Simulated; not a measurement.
Someone proposes this structure and relaxes it. [Ga(Me)3]+ (intended: bonds 3 C–Ga, 9 C–H), positions of Ga1 and C6 exchanged.

```xyz
13

Ga    -0.1733     1.7337    -1.0787
C     -1.4354    -1.4589    -0.1588
H     -1.1416    -2.2019    -0.9061
H     -2.3995    -1.0464    -0.4684
H     -1.5773    -1.9881     0.7875
C     -0.0145     0.0064     0.0104
H      0.6223     1.8005    -1.8264
H     -0.0840     2.6134    -0.4348
H     -1.1307     1.7929    -1.6033
C      1.5973    -0.2702     1.2438
H      2.0063     0.6840     1.5872
H      2.4003    -0.8019     0.7249
H      1.3303    -0.8635     2.1228
```
Charge +1, spin multiplicity 2.

Problem. Describe the outcome of relaxing it with PBE0/def2-TZVP, unrestricted as run.

Solution. After 39 energy evaluations the energy has fallen by 423.6 kcal/mol and it ends as a complex of C3H7Ga + H2 (closest contact H4···H8 2.2 Å, total charge +1); an H2 unit (H8–H9 0.76 Å) sits side-on at Ga1. Against the start: No longer counted as bonds: Ga1–H8 (1.09 → 2.24 Å), Ga1–H9 (1.09 → 2.25 Å). Newly counted as bonds: C2–C6 (2.05 → 1.48 Å), C6–C10 (2.05 → 1.49 Å), H8–H9 (1.77 → 0.76 Å). The end point (Cs): minimum of the loosely bound pieces.

Final geometry:
```xyz
13

Ga     0.4876     1.4967    -0.7212
C     -1.0350    -0.9094     0.1781
H     -0.8617    -1.9152    -0.2264
H     -1.8561    -0.4600    -0.3802
H     -1.3704    -1.0568     1.2129
C      0.2317    -0.1425     0.1684
H      1.0204     2.8016    -1.3119
H     -1.6361     1.4406    -1.4432
H     -1.4212     2.0971    -1.7603
C      1.3904    -0.7036     0.9132
H      2.2991    -0.1007     0.8782
H      1.6319    -1.7016     0.5250
H      1.1194    -0.8461     1.9673
```

Another start of this set ends 29.5 kcal/mol lower at this level (the intended structure, bonds 3 C–Ga, 9 C–H; Cs). At the end point <S²> = 0.75. Which piece holds the charge and spin is not read from the run. Distances between the pieces and their soft modes are only loosely converged. Bonds are judged by distance (1.2 times the sum of covalent radii, 1.32 for bridging hydrogen, 1.5 where pieces are held stiffly; atoms across a flat four-ring of two O, N, S or halogen bridges, and doubly bridged s-block atoms, are not joined).
